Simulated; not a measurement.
# Converging the plane-wave cutoff: KBr (I4mm, 2 atoms in the cell)

```
KBr
1.0
    0.00000     3.28350     3.28350
    3.28350     0.00000     3.28350
    3.28350     3.28350     0.00000
K Br
1 1
Direct
  0.00761   0.00761   0.99239
  0.50000   0.50000   0.50000
```

Level of theory: PBE (plane waves, PAW).

Base settings: basis.ecutwfc = 420 eV; kpoints.mp_grid.grid = 7 7 7; hamiltonian.xc = pbe; hamiltonian.pseudopotentials = {kind: paw} (the program's default PAW files); scf.occupations.method = fermi_dirac; scf.occupations.width = 0.01 eV.

The second cell is the first with its lattice scaled by 0.98.

The mesh stays at the base's, so the ladder's end is converged at best in this setting alone.

The first pressure column holds the program's estimate of the finite-basis (Pulay) stress, which hides part of the cutoff error; the other is without it.

Only quantities that move along the ladder and can be compared are tabulated.

The count of work is k-points × plane waves × bands × iterations; it is no time. 

The starting cell has typed, rounded lattice constants, without a prior relaxation at this level. Its lattice was rescaled by up to half a per cent. One atom was moved a little off its site on purpose.

| basis.ecutwfc | free energy less the last step's (meV/atom) | energy of the compressed cell less the first (meV/atom) | pressure (GPa) | pressure without the Pulay estimate (GPa) | largest difference of a force vector from the last step's (eV/Å) | count of work / last |
|---|---|---|---|---|---|---|
| 145 eV | 4736.17 | 10.35 | 1.37 | -58.73 | 0.007 | 0.056 |
| 170 eV | 2240.00 | 35.94 | 1.05 | -33.89 | 0.017 | 0.067 |
| 190 eV | 1208.95 | 39.12 | 0.91 | -21.10 | 0.008 | 0.081 |
| 210 eV | 632.92 | 25.63 | 0.95 | -12.52 | 0.002 | 0.10 |
| 230 eV | 317.52 | 21.23 | 1.02 | -6.93 | 0.004 | 0.11 |
| 250 eV | 149.37 | 21.39 | 1.03 | -3.38 | 0.000 | 0.12 |
| 295 eV | 20.70 | 20.85 | 1.00 | 0.10 | 0.000 | 0.17 |
| 335 eV | 2.54 | 20.59 | 0.99 | 0.86 | 0.000 | 0.19 |
| 380 eV | 0.58 | 20.62 | 0.99 | 0.99 | 0.000 | 0.25 |
| 420 eV | 0.45 | 20.62 | 0.99 | 0.99 | 0.000 | 0.28 |
| 460 eV | 0.25 | 20.62 | 0.99 | 0.99 | 0.000 | 0.31 |
| 505 eV | 0.10 | 20.62 | 0.99 | 0.99 | 0.000 | 0.36 |
| 565 eV | 0.05 | 20.61 | 0.99 | 0.99 | 0.000 | 0.42 |
| 630 eV | 0.04 | 20.61 | 0.99 | 0.99 | 0.000 | 0.52 |
| 735 eV | 0.03 | 20.61 | 0.99 | 0.99 | 0.000 | 0.62 |
| 840 eV | 0.02 | 20.61 | 0.99 | 0.99 | 0.000 | 0.76 |
| 1010 eV | 0.00 | 20.61 | 0.99 | 0.99 | 0.000 | 1.0 |

Coarsest basis.ecutwfc that holds the pressure without the Pulay estimate within 0.1 GPa of the last step, with all finer ones: 380 eV, at 0.25 of the last step's count of work; the step before is off by 0.14 GPa.

Coarsest basis.ecutwfc that holds the pressure within 0.1 GPa of the last step, with all finer ones: 170 eV, at 0.067 of the last step's count of work; the step before is off by 0.38 GPa.

Coarsest basis.ecutwfc that holds the forces within 0.005 eV/Å of the last step, with all finer ones: 210 eV, at 0.10 of the last step's count of work; the step before is off by 0.008 eV/Å.

The energy difference between the two cells stays within 1 meV/atom of the last step's from 230 eV on, the total only from 380 eV on: much of the error is common to both cells and cancels.

At the lowest cutoff the pressure without the Pulay estimate lies 59.7 GPa under the last step's, the usual sign of Pulay stress in an incomplete plane-wave basis.

Keys are those of the program.
